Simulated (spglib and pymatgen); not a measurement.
# Al3Ir in Pm-3n

Space group Pm-3n (No. 223); a = b = c = 7.8086 Å, α = β = γ = 90.00°

| atom | site | symmetry | x | y | z |
|---|---|---|---|---|---|
| Al | 24k | m.. | 0.0000 | 0.1634 | 0.2996 |
| Ir | 2a | m-3. | 0.0000 | 0.0000 | 0.0000 |
| Ir | 6c | -4m.2 | 0.0000 | 0.5000 | 0.2500 |

Problem. How many optical modes are there at Γ, of which symmetry, and which show in IR and Raman spectra?

Solution. Point group m-3m, 32 atoms in the primitive cell, 96 modes. Γ = 2A1g + 3A2g + 5Eg + 5T1g + 5T2g + A1u + A2u + 2Eu + 8T1u + 7T2u. Acoustic: T1u. IR active: 7T1u. Raman active: 2A1g + 5Eg + 5T2g. Silent: 3A2g + 5T1g + A1u + A2u + 2Eu + 7T2u. (Labels as in phonopy's character tables, standard setting.)

The structure is the DFT-relaxed one (GGA, GGA+U or r2SCAN) of Materials Project entry mp-1200220. Analysis: spglib and pymatgen, 0.01 Å.
